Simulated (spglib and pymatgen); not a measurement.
Space group P-3m1 (No. 164); a = b = 3.9380 Å, c = 6.9459 Å, α = β = 90.00°, γ = 120.00°

```csv
atom,site,symmetry,x,y,z
Sm,2d,3m.,0.3333,0.6667,0.2894
Se,1a,-3m.,0.0000,0.0000,0.0000
O,2d,3m.,0.6667,0.3333,0.3745
```

List all atoms of the conventional cell.

5 atoms, in fractional coordinates:

```tsv
atom	x	y	z
Sm	0.3333	0.6667	0.2894
Sm	0.6667	0.3333	0.7106
Se	0.0000	0.0000	0.0000
O	0.3333	0.6667	0.6255
O	0.6667	0.3333	0.3745
```

The structure is the DFT-relaxed one (GGA, GGA+U or r2SCAN) of Materials Project entry mp-13972. (spglib and pymatgen; tolerance 0.01 Å.)
